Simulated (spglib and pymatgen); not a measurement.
Space group P-6m2 (No. 187); a = b = 4.0896 Å, c = 4.6679 Å, α = β = 90.00°, γ = 120.00°

```csv
atom,site,symmetry,x,y,z
Sr,1a,-6m2,0.0000,0.0000,0.0000
Si,1f,-6m2,0.6667,0.3333,0.5000
Cu,1d,-6m2,0.3333,0.6667,0.5000
```

Do the factor-group analysis of the Γ-point phonons.

Point group -6m2, 3 atoms in the primitive cell, 9 modes. Γ = 3E' + 3A2''. Acoustic: E' + A2''. IR active: 2E' + 2A2''. Raman active: 2E'. Silent: none. (Labels as in phonopy's character tables, standard setting.)

Which tensor components does the point group allow?


- Point group = -6m2
- Centre of inversion = no
- Chiral (Sohncke) group = no
- Spontaneous polarisation = forbidden
- Dielectric tensor = 2 independent; non-zero ε11, ε22, ε33
- Piezoelectric tensor = 1 independent; non-zero d16, d21, d22
- Elastic tensor = 5 independent; non-zero C11, C12, C13, C22, C23, C33, C44, C55, C66

(Cartesian frame: a along x, b in the xy plane; Voigt indices.)

Structure: Materials Project mp-1218268, relaxed with DFT. Worked out with spglib and pymatgen to 0.01 Å.
